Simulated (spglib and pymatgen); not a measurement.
Simulated powder pattern, Fe Kα, λ = 1.93735 Å (kinematic, ideal powder, no thermal factors, no anomalous dispersion; the 14 strongest lines at most, above 1 %, up to 2θ = 90°):

```tsv
2θ (°)	I/Imax (%)
32.27	100
37.44	8.2
42.05	97
50.24	59
53.98	1.7
60.99	38
64.31	25
67.54	8.1
70.70	29
76.85	8.1
79.86	1.9
88.77	40
```

**Question.** To which candidate does the pattern belong?
A) CeO2, Fm-3m (No. 225), a = b = c = 5.4675 Å, α = β = γ = 90.00°
B) Ce3S4, I-43d (No. 220), a = b = c = 8.5371 Å, α = β = γ = 90.00°
C) TaS2, R3m, hexagonal axes (No. 160), a = b = 3.3376 Å, c = 18.9852 Å, α = β = 90.00°, γ = 120.00°
D) TiS2, C2/m (No. 12), a = 5.9357 Å, b = 3.4270 Å, c = 11.2459 Å, α = γ = 90.00°, β = 95.54°

**Answer.** B, Ce3S4, I-43d (No. 220), a = b = c = 8.5371 Å, α = β = γ = 90.00°

Other candidates: CeO2, DFT-relaxed, Materials Project mp-20194; TaS2, DFT-relaxed, Materials Project mp-10014; TiS2, DFT-relaxed, Materials Project mp-1062030.

The structure is the DFT-relaxed one (GGA, GGA+U or r2SCAN) of Materials Project entry mp-1382. (spglib and pymatgen; tolerance 0.01 Å.)
